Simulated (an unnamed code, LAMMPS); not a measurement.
# Water on graphene, from a frame at 330 K (204 atoms): geometry optimisation, part 2 of 3

How does water on graphene, from a frame at 330 K (204 atoms) relax, and what do bonds, charges and levels look like afterwards?

unnamed code; Kohn-Sham DFT, PBE+D4, PAW (set soft_2), plane waves.

The cell: 60 C, 48 O and 96 H. The network of contacts between molecules at the start is that of the classical potential that made the cell. One k-point is far too coarse for the carbon or group-IV sheet, and it can put spurious forces of up to about 1 eV/Å on the sheet's atoms. Only the Γ point is sampled, in a cell whose shortest periodic width is 12 Å.

So far. Step 3 (Single point at the start): The r.m.s. force component of 0.49 eV/Å and the pressure of -1.8 GPa set the starting point.

## (4) Relaxation

With the cell held, the atoms are moved downhill towards a nearby minimum.

Contents of input.yaml:

```yaml
crystal:
  lattice:
    - [12.3, 0.0, 0.0]
    - [0.0, 12.78253, 0.0]
    - [0.0, 0.0, 12.56025]
  atoms:
    [... the 204 atom lines of step 3 ...]
kpoints:
  mp_grid: { grid: [1, 1, 1] }
hamiltonian:
  xc: pbe
  dispersion: d4
scf:
  occupations: { method: gaussian, width: 0.025 }
output:
  forces: true
relax:
  f_tol: 0.03
  max_steps: 200
```

The run is started by

```sh
dft run input.yaml --threads 4 --pin off --max-ram 8192MiB --backend cpu --events-out ev --progress --plain --runs-dir out
```

Numbers of over 12 decimals in the logs are rounded to 6 here.

The log of the run:

```text
[...]
Crystal: 204 atoms, lattice volume = 1974.787 Å³
Basis set: ecut = 420 eV, 38635 PW (Γ), exchange–correlation on 180×180×180 points (8 copies of the dense FFT grid, shifted against one another)
Bands: 516, of which v1, the nominal top of the filled ones, is band 312 counted from 1 (311 counted from 0)
Symmetry: 1 space group operations
[...]
k-points: 1
[...]
SCF iter   1: F=—  HF=-43845.048966 eV  |F-HF|=—  |Δ(HF+E_count)|=         —  Δρ=3.27e-3  dr2=3.07e-1  ethr=1.77e-3  ⟨swp⟩=6.0  Hψ=2315  notcnv=0  defer=37
[...]
SCF iter   7: F=-43844.922048 eV  HF=-43844.922051 eV  |F-HF|=3.09e-6  |Δ(HF+E_count)|=   4.72e-6  Δρ=1.69e-5  dr2=7.54e-6  ethr=3.61e-9  ⟨swp⟩=4.0  Hψ=1371  notcnv=0
SCF 1 converged in 7 iterations: F = -43844.922048 eV  dr2 = 7.54e-6
[...]
relax step   1: F+E_penalty+E_count = -43844.92204752 eV  Δ(F+E_penalty+E_count) = +0.000e0 eV  max|allowed force component| = 1.874e0 eV/Å  Δτ_max = 0.0000 Å  (7 SCF iters, dr2 threshold 2.25e-5 eV, accepted)
[...]
relax step   2: F+E_penalty+E_count = -43848.71207822 eV  Δ(F+E_penalty+E_count) = -3.790e0 eV  max|allowed force component| = 1.545e0 eV/Å  Δτ_max = 0.1948 Å  (7 SCF iters, dr2 threshold 1.00e-4 eV, accepted)
[...]
relax step   3: F+E_penalty+E_count = -43850.31940994 eV  Δ(F+E_penalty+E_count) = -1.607e0 eV  max|allowed force component| = 2.100e0 eV/Å  Δτ_max = 0.1935 Å  (7 SCF iters, dr2 threshold 1.00e-4 eV, accepted)
relax step   4: F+E_penalty+E_count = -43851.25188306 eV  Δ(F+E_penalty+E_count) = -9.325e-1 eV  max|allowed force component| = 1.370e0 eV/Å  Δτ_max = 0.2000 Å  (7 SCF iters, dr2 threshold 1.00e-4 eV, accepted)
relax step   5: F+E_penalty+E_count = -43851.93418469 eV  Δ(F+E_penalty+E_count) = -6.823e-1 eV  max|allowed force component| = 7.180e-1 eV/Å  Δτ_max = 0.1938 Å  (7 SCF iters, dr2 threshold 1.00e-4 eV, accepted)
relax step   6: F+E_penalty+E_count = -43852.24553951 eV  Δ(F+E_penalty+E_count) = -3.114e-1 eV  max|allowed force component| = 6.308e-1 eV/Å  Δτ_max = 0.1931 Å  (7 SCF iters, dr2 threshold 1.00e-4 eV, accepted)
relax step   7: F+E_penalty+E_count = -43852.46950813 eV  Δ(F+E_penalty+E_count) = -2.240e-1 eV  max|allowed force component| = 3.971e-1 eV/Å  Δτ_max = 0.1934 Å  (6 SCF iters, dr2 threshold 1.00e-4 eV, accepted)
relax step   8: F+E_penalty+E_count = -43852.63206153 eV  Δ(F+E_penalty+E_count) = -1.626e-1 eV  max|allowed force component| = 5.261e-1 eV/Å  Δτ_max = 0.1953 Å  (6 SCF iters, dr2 threshold 6.25e-5 eV, accepted)
relax step   9: F+E_penalty+E_count = -43852.72022064 eV  Δ(F+E_penalty+E_count) = -8.816e-2 eV  max|allowed force component| = 1.789e0 eV/Å  Δτ_max = 0.1953 Å  (6 SCF iters, dr2 threshold 1.00e-4 eV, accepted)
relax step  10: F+E_penalty+E_count = -43852.86579913 eV  Δ(F+E_penalty+E_count) = -1.456e-1 eV  max|allowed force component| = 9.327e-1 eV/Å  Δτ_max = 0.2000 Å  (6 SCF iters, dr2 threshold 1.00e-4 eV, accepted)
relax step  11: F+E_penalty+E_count = -43852.95177102 eV  Δ(F+E_penalty+E_count) = -8.597e-2 eV  max|allowed force component| = 4.387e-1 eV/Å  Δτ_max = 0.1981 Å  (6 SCF iters, dr2 threshold 1.00e-4 eV, accepted)
relax step  12: F+E_penalty+E_count = -43853.01083192 eV  Δ(F+E_penalty+E_count) = -5.906e-2 eV  max|allowed force component| = 5.857e-1 eV/Å  Δτ_max = 0.1992 Å  (6 SCF iters, dr2 threshold 4.26e-5 eV, accepted)
relax step  13: F+E_penalty+E_count = -43853.05616170 eV  Δ(F+E_penalty+E_count) = -4.533e-2 eV  max|allowed force component| = 6.719e-1 eV/Å  Δτ_max = 0.1929 Å  (5 SCF iters, dr2 threshold 7.59e-5 eV, accepted)
relax step  14: F+E_penalty+E_count = -43853.09141010 eV  Δ(F+E_penalty+E_count) = -3.525e-2 eV  max|allowed force component| = 7.641e-1 eV/Å  Δτ_max = 0.1916 Å  (6 SCF iters, dr2 threshold 1.00e-4 eV, accepted)
relax step  15: F+E_penalty+E_count = -43853.12930557 eV  Δ(F+E_penalty+E_count) = -3.790e-2 eV  max|allowed force component| = 7.001e-1 eV/Å  Δτ_max = 0.1952 Å  (6 SCF iters, dr2 threshold 1.00e-4 eV, accepted)
relax step  16: F+E_penalty+E_count = -43853.17700101 eV  Δ(F+E_penalty+E_count) = -4.770e-2 eV  max|allowed force component| = 1.351e-1 eV/Å  Δτ_max = 0.2000 Å  (6 SCF iters, dr2 threshold 1.00e-4 eV, accepted)
relax step  17: F+E_penalty+E_count = -43853.20324471 eV  Δ(F+E_penalty+E_count) = -2.624e-2 eV  max|allowed force component| = 1.207e-1 eV/Å  Δτ_max = 0.2000 Å  (8 SCF iters, dr2 threshold 1.14e-6 eV, accepted)
relax step  18: F+E_penalty+E_count = -43853.23613398 eV  Δ(F+E_penalty+E_count) = -3.289e-2 eV  max|allowed force component| = 4.917e-2 eV/Å  Δτ_max = 0.1561 Å  (8 SCF iters, dr2 threshold 9.10e-7 eV, accepted)
relax step  19: F+E_penalty+E_count = -43853.24261603 eV  Δ(F+E_penalty+E_count) = -6.482e-3 eV  max|allowed force component| = 5.012e-1 eV/Å  Δτ_max = 0.1952 Å  (9 SCF iters, accepted)
relax step  20: F+E_penalty+E_count = -43853.25841112 eV  Δ(F+E_penalty+E_count) = -1.580e-2 eV  max|allowed force component| = 2.328e-1 eV/Å  Δτ_max = 0.1046 Å  (5 SCF iters, dr2 threshold 4.17e-5 eV, accepted)
[...]
relax step  41: F+E_penalty+E_count = -43853.81886095 eV  Δ(F+E_penalty+E_count) = -7.077e-3 eV  max|allowed force component| = 1.178e-1 eV/Å  Δτ_max = 0.1949 Å  (9 SCF iters, accepted)
relax step  42: F+E_penalty+E_count = -43853.81747108 eV  Δ(F+E_penalty+E_count) = +1.390e-3 eV  max|allowed force component| = 2.348e-1 eV/Å  Δτ_max = 0.1953 Å  (7 SCF iters, dr2 threshold 1.39e-5 eV, rejected (line search))
relax step  43: F+E_penalty+E_count = -43853.82957053 eV  Δ(F+E_penalty+E_count) = -1.071e-2 eV  max|allowed force component| = 3.469e-2 eV/Å  Δτ_max = 0.0956 Å  (9 SCF iters, accepted)
relax step  44: F+E_penalty+E_count = -43853.83662540 eV  Δ(F+E_penalty+E_count) = -7.055e-3 eV  max|allowed force component| = 1.030e-1 eV/Å  Δτ_max = 0.0974 Å  (8 SCF iters, accepted)
[...]
relax step  66: F+E_penalty+E_count = -43854.31801471 eV  Δ(F+E_penalty+E_count) = -1.632e-5 eV  max|allowed force component| = 4.536e-2 eV/Å  Δτ_max = 0.0000 Å  (5 SCF iters, accepted)
relax step  67: F+E_penalty+E_count = -43854.32427870 eV  Δ(F+E_penalty+E_count) = -6.264e-3 eV  max|allowed force component| = 1.437e-1 eV/Å  Δτ_max = 0.0977 Å  (9 SCF iters, accepted)
[...]
relax step  71: F+E_penalty+E_count = -43854.33268197 eV  Δ(F+E_penalty+E_count) = -1.098e-3 eV  max|allowed force component| = 4.311e-2 eV/Å  Δτ_max = 0.0406 Å  (8 SCF iters, accepted)
relax step  72: F+E_penalty+E_count = -43854.33362473 eV  Δ(F+E_penalty+E_count) = -9.428e-4 eV  max|allowed force component| = 4.039e-2 eV/Å  Δτ_max = 0.0489 Å  (8 SCF iters, accepted)
[...]
relax step  80: F+E_penalty+E_count = -43854.42771181 eV  Δ(F+E_penalty+E_count) = -1.589e-2 eV  max|allowed force component| = 2.566e-1 eV/Å  Δτ_max = 0.1992 Å  (8 SCF iters, accepted)
[...]
relax step  82: F+E_penalty+E_count = -43854.45858347 eV  Δ(F+E_penalty+E_count) = -1.555e-2 eV  max|allowed force component| = 3.234e-1 eV/Å  Δτ_max = 0.1944 Å  (5 SCF iters, dr2 threshold 1.89e-5 eV, accepted)
relax step  83: F+E_penalty+E_count = -43854.47720265 eV  Δ(F+E_penalty+E_count) = -1.862e-2 eV  max|allowed force component| = 2.547e-1 eV/Å  Δτ_max = 0.1953 Å  (5 SCF iters, dr2 threshold 5.61e-5 eV, accepted)
relax step  84: F+E_penalty+E_count = -43854.49855933 eV  Δ(F+E_penalty+E_count) = -2.136e-2 eV  max|allowed force component| = 2.231e-1 eV/Å  Δτ_max = 0.1973 Å  (5 SCF iters, dr2 threshold 4.02e-5 eV, accepted)
relax step  85: F+E_penalty+E_count = -43854.51974607 eV  Δ(F+E_penalty+E_count) = -2.119e-2 eV  max|allowed force component| = 2.467e-1 eV/Å  Δτ_max = 0.1928 Å  (5 SCF iters, dr2 threshold 3.09e-5 eV, accepted)
relax step  86: F+E_penalty+E_count = -43854.54020473 eV  Δ(F+E_penalty+E_count) = -2.046e-2 eV  max|allowed force component| = 2.442e-1 eV/Å  Δτ_max = 0.1911 Å  (5 SCF iters, dr2 threshold 4.67e-5 eV, accepted)
relax step  87: F+E_penalty+E_count = -43854.55436394 eV  Δ(F+E_penalty+E_count) = -1.416e-2 eV  max|allowed force component| = 2.191e-1 eV/Å  Δτ_max = 0.1950 Å  (5 SCF iters, dr2 threshold 5.85e-5 eV, accepted)
relax step  88: F+E_penalty+E_count = -43854.52948996 eV  Δ(F+E_penalty+E_count) = +2.487e-2 eV  max|allowed force component| = 2.489e-1 eV/Å  Δτ_max = 0.2000 Å  (6 SCF iters, dr2 threshold 3.86e-5 eV, rejected (line search))
relax step  89: F+E_penalty+E_count = -43854.56384118 eV  Δ(F+E_penalty+E_count) = -9.477e-3 eV  max|allowed force component| = 9.966e-3 eV/Å  Δτ_max = 0.0941 Å  (9 SCF iters, accepted)
relax step  90: F+E_penalty+E_count = -43854.56646835 eV  Δ(F+E_penalty+E_count) = -2.627e-3 eV  max|allowed force component| = 4.735e-2 eV/Å  Δτ_max = 0.0872 Å  (8 SCF iters, accepted)
relax step  91: F+E_penalty+E_count = -43854.56777653 eV  Δ(F+E_penalty+E_count) = -1.308e-3 eV  max|allowed force component| = 5.955e-2 eV/Å  Δτ_max = 0.0315 Å  (8 SCF iters, accepted)
relax step  92: F+E_penalty+E_count = -43854.56893645 eV  Δ(F+E_penalty+E_count) = -1.160e-3 eV  max|allowed force component| = 4.286e-2 eV/Å  Δτ_max = 0.0295 Å  (5 SCF iters, dr2 threshold 3.55e-6 eV, accepted)
relax step  93: F+E_penalty+E_count = -43854.56954087 eV  Δ(F+E_penalty+E_count) = -6.044e-4 eV  max|allowed force component| = 1.938e-2 eV/Å  Δτ_max = 0.0219 Å  (7 SCF iters, dr2 threshold 9.52e-7 eV, accepted)
[...]
relax step  94: F+E_penalty+E_count = -43854.56954090 eV  Δ(F+E_penalty+E_count) = -3.466e-8 eV  max|allowed force component| = 1.932e-2 eV/Å  Δτ_max = 0.0000 Å  (3 SCF iters, accepted)
SCF converged after 3 iterations
Free energy (F): -43854.569541 eV
[...]
Internal energy: -43854.569541 eV  (E = F + TS)
E sigma→0 (E₀):  -43854.569541 eV
Fermi energy:    1.762409 eV
[...]
--- Forces (eV/Å), atoms counted from 1 ---
  atom   1  C     -0.00110574     0.00014446    -0.00061911
  atom   2  C     -0.00070647     0.00021931    -0.00078940
  atom   3  C     -0.00070675     0.00018618     0.00087467
  atom   4  C     -0.00159763    -0.00032459     0.00014372
  atom   5  C      0.00033043    -0.00001799    -0.00142560
  atom   6  C     -0.00296831     0.00134793    -0.00013024
  atom   7  C     -0.00082215    -0.00129185     0.00073966
  atom   8  C     -0.00121622    -0.00009891    -0.00055895
  atom   9  C     -0.00130150    -0.00039881    -0.00021023
  atom  10  C     -0.00026049     0.00011268    -0.00062917
  atom  11  C     -0.00015550     0.00013696    -0.00046625
  atom  12  C     -0.00003349     0.00103354    -0.00031064
  atom  13  C     -0.00012523    -0.00002830    -0.00024429
  atom  14  C     -0.00003675    -0.00201066     0.00003184
[...]
atom 203  H     -0.00489843    -0.00167465    -0.00146245
  atom 204  H     -0.00980666     0.01816851    -0.00670645
  max |Σ_I F_I| component: 7.89e-5 eV/Å
--- Relaxed structure (94 steps of the walk, 92 accepted, 0 SCFs on fresh bases) ---
  F+E_penalty+E_count = -43854.56954090 eV   max|allowed force component| = 1.932e-2 eV/Å
  atoms:
    - { symbol: C, position: [0.000483794, 0.047228, -0.00397009] }
    - { symbol: C, position: [0.100399, 0.102802, -0.00204026] }
    - { symbol: C, position: [0.100390, 0.213883, -0.00121456] }
    - { symbol: C, position: [0.000477696, 0.269600, -0.00278502] }
[...]
- { symbol: H, position: [0.518542, 0.113211, 0.394042] }
```

Run time: 41 min. Hardware: 4 threads of Arm Neoverse V1, shared host; peak memory 2.9 GiB.

Step by step (22 of 94):

| step | energy less that of the first step (eV) | largest force component (eV/Å) |
| --- | --- | --- |
| 1 | 0.0000 | 1.8738 |
| 5 | -7.0121 | 0.7180 |
| 10 | -7.9438 | 0.9327 |
| 14 | -8.1694 | 0.7641 |
| 19 | -8.3206 | 0.5012 |
| 23 | -8.3828 | 0.7318 |
| 28 | -8.5507 | 0.2599 |
| 32 | -8.8233 | 0.3854 |
| 36 | -8.8733 | 0.0525 |
| 41 | -8.8968 | 0.1178 |
| 45 | -8.9254 | 0.2416 |
| 50 | -9.0182 | 0.2278 |
| 54 | -9.1172 | 0.1301 |
| 59 | -9.1902 | 0.7120 |
| 63 | -9.3614 | 0.2549 |
| 67 | -9.4022 | 0.1437 |
| 72 | -9.4116 | 0.0404 |
| 76 | -9.4219 | 0.5340 |
| 81 | -9.5210 | 0.1879 |
| 85 | -9.5977 | 0.2467 |
| 90 | -9.6444 | 0.0474 |
| 94 | -9.6475 | 0.0193 |

Relaxation steps 42, 88 were tried and not accepted.

The atoms that moved most (Å):

```csv
atom,dx,dy,dz,length
H74,1.057,-2.685,1.483,3.244
H164,-1.684,2.269,-1.074,3.023
H167,2.005,2.130,-0.421,2.955
O73,0.866,-2.077,0.459,2.297
H140,-0.556,-1.294,1.603,2.134
O163,-0.760,1.842,-0.719,2.118
H186,1.618,-0.726,0.501,1.843
H128,-0.745,0.621,1.470,1.761
```

The relaxation changed the energy by -47.3 meV/atom, and atoms moved by 0.97 Å r.m.s., 3.2 Å at most.

## (5) Distances and neighbours after relaxation

Bonds before and after, by the cutoffs listed below:

| pair | bonds before | bonds after | mean before (Å) | mean after (Å) | spread before (Å) | spread after (Å) |
| --- | --- | --- | --- | --- | --- | --- |
| H-O | 96 | 96 | 1.000 | 0.991 | 0.000 | 0.010 |
| C-C | 90 | 90 | 1.420 | 1.420 | 0.000 | 0.001 |

Density 1.33 g/cm³, 9.680 Å³ an atom.

g(r), total and by pair (bins of 0.2 Å):

| r (Å) | total | H-H | H-C | H-O | C-C | C-O | O-O |
| --- | --- | --- | --- | --- | --- | --- | --- |
| 0.90 | 3.02 | 0.00 | 0.00 | 13.65 | 0.00 | 0.00 | 0.00 |
| 1.10 | 0.72 | 0.00 | 0.00 | 3.25 | 0.00 | 0.00 | 0.00 |
| 1.30 | 0.00 | 0.00 | 0.00 | 0.00 | 0.00 | 0.00 | 0.00 |
| 1.50 | 2.26 | 2.63 | 0.00 | 0.00 | 19.35 | 0.00 | 0.00 |
| 1.70 | 0.86 | 0.65 | 0.00 | 3.24 | 0.00 | 0.00 | 0.00 |
| 1.90 | 0.29 | 0.09 | 0.00 | 1.21 | 0.00 | 0.00 | 0.00 |
| 2.10 | 0.39 | 1.50 | 0.03 | 0.20 | 0.00 | 0.00 | 0.00 |
| 2.30 | 0.63 | 2.78 | 0.02 | 0.03 | 0.00 | 0.00 | 0.00 |
| 2.50 | 1.39 | 1.12 | 0.11 | 0.03 | 12.85 | 0.00 | 0.00 |
| 2.70 | 0.63 | 0.90 | 0.13 | 0.23 | 0.00 | 0.00 | 6.20 |
| 2.90 | 0.87 | 0.63 | 0.06 | 0.94 | 4.92 | 0.03 | 1.31 |
| 3.10 | 0.85 | 0.84 | 0.31 | 2.36 | 0.00 | 0.08 | 0.71 |
| 3.30 | 0.91 | 0.99 | 0.49 | 2.08 | 0.00 | 0.57 | 0.24 |
| 3.50 | 1.04 | 1.64 | 0.64 | 1.62 | 0.00 | 0.58 | 0.99 |
| 3.70 | 1.58 | 1.56 | 0.79 | 1.56 | 5.50 | 0.93 | 1.25 |
| 3.90 | 0.95 | 1.38 | 0.80 | 1.11 | 0.00 | 0.75 | 1.29 |
| 4.10 | 0.91 | 1.17 | 0.85 | 0.94 | 0.00 | 0.99 | 1.22 |
| 4.30 | 1.28 | 1.27 | 0.81 | 0.92 | 4.30 | 0.82 | 1.44 |
| 4.50 | 0.91 | 1.05 | 0.84 | 1.00 | 0.00 | 0.88 | 1.72 |
| 4.70 | 0.93 | 1.12 | 0.77 | 1.15 | 0.00 | 1.08 | 1.21 |
| 4.90 | 1.12 | 0.85 | 0.90 | 1.00 | 3.24 | 0.91 | 0.97 |
| 5.10 | 1.10 | 0.96 | 0.84 | 1.08 | 2.99 | 0.83 | 0.74 |
| 5.30 | 0.93 | 1.12 | 0.89 | 1.30 | 0.00 | 0.67 | 0.92 |
| 5.50 | 0.87 | 1.07 | 0.98 | 0.91 | 0.00 | 0.74 | 0.99 |
| 5.70 | 0.97 | 0.94 | 0.96 | 1.00 | 1.22 | 0.97 | 0.59 |
| 5.90 | 0.84 | 1.05 | 0.96 | 0.87 | 0.00 | 0.81 | 0.76 |
| 6.10 | 1.09 | 1.02 | 0.93 | 1.05 | 2.06 | 0.95 | 1.19 |
| 6.30 | 0.90 | 0.97 | 0.92 | 0.97 | 0.00 | 1.08 | 1.19 |

Bonds by pair of elements; cutoffs follow the first minimum of g(r), held within bounds set by covalent radii, and pairs that aren't listed don't count as bonded:

```csv
pair A-B,cutoff (Å),bonds,mean length (Å),spread (Å),shortest (Å),B about A,A about B
H-O,1.21,96,0.991,0.01,0.969,1,2
C-C,1.82,90,1.42,0.001,1.42,3,3
```

How many atoms have how many bonded neighbours:

```
element  mean   1   2   3
      C     3   0   0  60
      H     1  96   0   0
      O     2   0  48   0
```

Bond angles, per cent of each kind in bins of 5°:

```
angle (°)  C-C-C  H-O-H
  100–105    0.0   39.6
  105–110    0.0   60.4
  110–115    0.0    0.0
  115–120   52.8    0.0
  120–125   47.2    0.0
```

Bond angles (no mean is given where the spread exceeds 20°):

```csv
angle,count,mean (°),spread (°)
C-C-C,180,120,0.1
H-O-H,48,106,1.9
```

Hydrogen bonds between water molecules (O–O under 3.5 Å, H–O···O angle under 30°):

```csv
hydrogen bonds to other water,molecules
0,0
1,0
2,1
3,17
4,29
5,1
```

Rings of the network by King's shortest-path rule, up to 12 atoms, one path for each pair of neighbours; H, halogens, alkali and alkaline-earth atoms are left out, and the last column divides by all other atoms, bonded or not:

```csv
ring size (atoms),rings,per network atom
6,30,0.278
```

With the cutoffs above, all C atoms have 3, all H atoms have 1 and all O atoms have 2 bonded neighbours. The C-C-C angle averages 120° with a spread of 0.1°. The 48 water molecules hold 3.62 hydrogen bonds each to other water on average, with a mean O–O distance of 2.77 Å. All rings counted have 6 atoms.

(Continued in part 3 of 3.)

[Logs are printed without paths, hosts, clocks, repeated set-up lines and the standing remarks that a program may print on its own settings, such as how far it seeks lower states.]

[Hosts, paths, dates, database ids (printed as entryN), source tags and the programs' standing remarks are cut or masked in the printed files.]
